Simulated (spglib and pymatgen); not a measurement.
YbAgSe₂: orthorhombic, a = 4.3651 Å, b = 6.7203 Å, c = 13.8448 Å, α = 90.00°, β = 90.00°, γ = 90.00°.

Question: Give the spacings of the planes (1 -1 2) and (-1 3 -2) and the angle between them.

Answer: d(1 -1 2) = 3.236 Å, d(-1 3 -2) = 1.915 Å, angle between normals 150.0°; both lie in the zone [-2 0 1].

Question: Compute d for (210) and (232) and their interplanar angle.

Answer: d(210) = 2.076 Å, d(232) = 1.525 Å, angle between normals 29.0°; both lie in the zone [1 -2 2].

Question: Compute d for (1 -1 0) and (2 1 -1) and their interplanar angle.

Answer: d(1 -1 0) = 3.661 Å, d(2 1 -1) = 2.053 Å, angle between normals 51.5°; both lie in the zone [113].

Coordinates from mp-1106005 of the Materials Project (computed, not measured). Worked out with spglib and pymatgen to 0.01 Å.
